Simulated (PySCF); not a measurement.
Gas-phase reaction: SiCl₂ + SiH₄ + 2 SiCl ⇌ 4 SiHCl

Computed with PySCF (xtb for GFN2) and rigid-rotor harmonic-oscillator thermochemistry at 1 bar. † marks an energy on the PBE0/def2-TZVP geometry and frequencies; other levels use their own. MP2 freezes the core. Open shells (unrestricted): SiCl (multiplicity 2); the rest are closed-shell singlets. GFN2 has no spin-polarisation term. Spin-orbit splitting is ignored; it lowers the true energy and changes the entropy of SiCl. SiHCl: computed as isolated molecules; such fragments, hydroxides, amides, oligomers or adducts are transient or little studied in the gas. MP2 isn't extrapolated to the basis-set limit.

```tsv
level	ΔH°(298 K), kJ
BLYP/def2-TZVP†	(withheld)
GFN2-xTB	(withheld)
M06-2X/def2-TZVP†	(withheld)
MP2/def2-TZVPP†	89
PBE0/def2-SVP†	101
PBE0/def2-TZVP	97
LDA/def2-TZVP†	78
```

Task: Some entries are withheld; supply them.

Result: 
- BLYP/def2-TZVP†, ΔH°(298 K), kJ: 75
- GFN2-xTB, ΔH°(298 K), kJ: -15
- M06-2X/def2-TZVP†, ΔH°(298 K), kJ: 68
